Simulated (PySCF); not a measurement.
BH₃OSe, SMILES OB[SeH]. Heavy atoms are numbered as in [BH:1]([OH:3])[SeH:5]. Hydrogens are named by the atom that carries them.

Geometry: PBE0-D3(BJ)/def2-TZVP. The values are those of a single conformer.

All values below come from PBE/def2-TZVPD in PySCF.

Mulliken values depend strongly on the basis, most of all with diffuse functions as here. ESP charges are fitted to the potential on shells at 1.4 to 2.0 van der Waals radii. Atomic charges (e), one atom of each kind:

```json
[
 {"atom": "B1 (BH)", "IAO": "0.05", "Mulliken": "0.25", "meta-Löwdin": "0.04", "ESP fit": "0.10"},
 {"atom": "H on B1", "IAO": "0.02", "Mulliken": "0.00", "meta-Löwdin": "0.02", "ESP fit": "0.05"},
 {"atom": "O3 (OH)", "IAO": "-0.48", "Mulliken": "-0.33", "meta-Löwdin": "-0.44", "ESP fit": "-0.47"},
 {"atom": "H on O3", "IAO": "0.37", "Mulliken": "0.25", "meta-Löwdin": "0.35", "ESP fit": "0.40"},
 {"atom": "Se5 (SeH)", "IAO": "-0.01", "Mulliken": "-0.27", "meta-Löwdin": "-0.03", "ESP fit": "-0.18"},
 {"atom": "H on Se5", "IAO": "0.04", "Mulliken": "0.10", "meta-Löwdin": "0.05", "ESP fit": "0.11"}
]
```
